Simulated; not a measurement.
All values below come from an electronic-structure code with frozen-core CCSD(T)/cc-pVTZ // PBE0-D4/def2-TZVP.

Input for the program:
```yaml
crystal:
  periodic: [false, false, false]
  atoms:
    - { symbol: Si, position_ang: [-2.121025, 0.130141, -0.144933] }
    - { symbol: Al, position_ang: [0.027123, -0.499917, 0.871581] }
    - { symbol: Si, position_ang: [2.125865, 0.074208, -0.271873] }
    - { symbol: H, position_ang: [-3.204747, -0.858567, 0.121065] }
    - { symbol: H, position_ang: [-2.570149, 1.438458, 0.418636] }
    - { symbol: H, position_ang: [-2.015976, 0.303415, -1.621464] }
    - { symbol: H, position_ang: [0.036387, -1.241977, 2.278944] }
    - { symbol: H, position_ang: [3.357573, -0.365746, 0.441276] }
    - { symbol: H, position_ang: [2.215173, 1.552627, -0.458214] }
    - { symbol: H, position_ang: [2.149776, -0.532643, -1.635015] }
basis:
  gaussian: { orbitals: cc-pVTZ }
correlation:
  method: ccsd_t
```

Output:

```
Functional definition: HF
1150 factors; integrals over basis functions are off by at most 1.1e-3 eV
mean field evaluation 1: about -22416.7863 eV, gradient 1.5e1 eV
mean field evaluation 2: about -22416.9405 eV, gradient 1.6e1 eV
mean field evaluation 4: about -22418.6272 eV, gradient 1.1e0 eV
mean field evaluation 8: about -22418.6317 eV, gradient 2.4e-1 eV
mean field evaluation 16: about -22418.2028 eV, gradient 4.8e0 eV
mean field -22418.63229134 eV, -823.8695408119 hartree, gradient 3.1e-6 eV, S^2 0.000000; 0 other end points of the search recorded, 0 dependent functions left out
15 core orbitals not correlated
reference -22418.63229134 eV, -823.8695408119 hartree; 9, 9 occupied and 176, 176 virtual orbitals, 1150 factors
second order -9.15438420 eV of doubles, -0.00000000 eV of singles
cycle   1  -10.44854894 eV  change    -1.3e0 eV  update   9.0e-2
cycle   2  -10.92492327 eV  change   -4.8e-1 eV  update   3.1e-2
cycle   3  -10.94979479 eV  change   -2.5e-2 eV  update   8.7e-3
cycle   4  -10.94520765 eV  change    4.6e-3 eV  update   3.2e-3
cycle   5  -10.94379705 eV  change    1.4e-3 eV  update   9.9e-4
cycle   6  -10.94362573 eV  change    1.7e-4 eV  update   3.2e-4
cycle   7  -10.94367158 eV  change   -4.6e-5 eV  update   9.8e-5
cycle   8  -10.94370005 eV  change   -2.8e-5 eV  update   3.5e-5
cycle   9  -10.94369942 eV  change    6.3e-7 eV  update   1.3e-5
perturbative correction -0.34727222 eV, -0.0127620188 hartree
Total energy: -22429.92326298 eV, -824.2844763666 hartree
```

Cost: roughly 50 core-seconds.
